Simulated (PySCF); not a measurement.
Gas-phase reaction: 2 GeH2F2 + 2 SH ⇌ 2 GeH3F + S2 + 2 F

Method: PySCF energies (xtb for GFN2) plus ideal-gas RRHO corrections (1 bar). † marks an energy on the PBE0/def2-TZVP geometry and frequencies; other levels use their own. MP2 and CCSD(T) freeze the core. Open shells (unrestricted): SH (multiplicity 2, electronic degeneracy 4), S2 (multiplicity 3), F (multiplicity 2, electronic degeneracy 6); the rest are closed-shell singlets. GFN2 has no spin-polarisation term. Spin-orbit splitting is ignored; it lowers the true energy and changes the entropy of SH, F. Ge: all electrons, no relativistic terms. GeH2F2: computed as isolated molecules; such fragments, hydroxides, amides, oligomers or adducts are transient or little studied in the gas. MP2 isn't extrapolated to the basis-set limit; its ΔH°(298 K) is 677.9 kJ in def2-SVP and 700.0 kJ in def2-TZVPP. CCSD(T) isn't extrapolated to the basis-set limit; its ΔH°(298 K) is 633.9 kJ in def2-SVP and 656.5 kJ in def2-TZVPP. The harmonic model lacks anharmonicity and excited electronic states, which grow with temperature; levels with a mode under 35 cm⁻¹ are left out.

```
level                ΔE electronic, kJ  ΔH°(298 K), kJ  ΔS°(298 K), J/K  ΔG°(2000 K), kJ
-------------------  -----------------  --------------  ---------------  ---------------
BLYP/def2-TZVP†                    650             649              102              440
CCSD(T)/def2-TZVPP†                658             656              102              448
GFN2-xTB                           619             623               93              439
M06-2X/def2-TZVP†                  686             685              102              476
MP2/def2-SVP†                      679             678              102              469
MP2/def2-TZVPP†                    701             700              102              491
PBE/def2-SVP                       667             666              102              458
LDA/def2-TZVP†                     755             753              102              544
```
ΔH° is lowest at GFN2-xTB and highest at LDA/def2-TZVP†. No reference value is set beside these.
